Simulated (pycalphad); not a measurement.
## Phase fractions of Ta-82.6Al (at.%)

All values are pycalphad results on the COST 507 light-alloy database (1999) (1 atm), not direct measurements. These are 1990s assessments: newer ones move some temperatures and phases. Phase fractions are per mole of atoms.

```csv
T (K),LIQUID,AL3M_D022,FCC_A1
1925,1.000,-,-
1775,0.457,0.543,-
1625,0.348,0.652,-
1475,[?],[?],-
1325,[?],[?],-
1175,0.305,0.695,-
1025,0.304,0.696,-
875,-,0.695,0.305
725,-,0.696,0.304
575,-,0.696,0.304
```

**Question.** Complete the blanks.

**Answer.** 
- 1475, LIQUID: 0.320
- 1475, AL3M_D022: 0.680
- 1325, LIQUID: 0.309
- 1325, AL3M_D022: 0.691

Database names, with the compositions (at.%) that they take in these runs: AL3M_D022: Al 75 Ta 25. FCC_A1 is fcc.
